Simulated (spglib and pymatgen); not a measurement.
Space group Immm (No. 71); a = 3.407 Å, b = 4.472 Å, c = 12.234 Å, α = β = γ = 90.00°

```tsv
atom	site	symmetry	x	y	z
Sc	2c	mmm	0.0000	0.0000	0.5000
Sc	4j	mm2	0.5000	0.0000	0.1890
Rh	2a	mmm	0.0000	0.0000	0.0000
C	8l	m..	0.0000	0.3391	0.1285
```

The cell is strained by +3 % along [100]; perpendicular directions and fractional coordinates are kept.

Problem. What space group results, and how do the sites split?

Solution. Orthorhombic, point group mmm (order 8, from 8), Pearson symbol oI16. Geometry alone; nothing is said of energy. Sites in one of the equivalent settings:

Space group Immm (No. 71); a = 3.5089 Å, b = 4.4717 Å, c = 12.2344 Å, α = 90.00°, β = 90.00°, γ = 90.00°

```json
[
 {"atom": "Sc", "site": "2c", "symmetry": "mmm", "x": "0.0000", "y": "0.0000", "z": "0.5000"},
 {"atom": "Sc", "site": "4j", "symmetry": "mm2", "x": "0.5000", "y": "0.0000", "z": "0.1890"},
 {"atom": "Rh", "site": "2a", "symmetry": "mmm", "x": "0.0000", "y": "0.0000", "z": "0.0000"},
 {"atom": "C", "site": "8l", "symmetry": "m..", "x": "0.0000", "y": "0.3391", "z": "0.1285"}
]
```

Coordinates from mp-1078784 of the Materials Project (computed, not measured). Analysis: spglib and pymatgen, 0.01 Å.
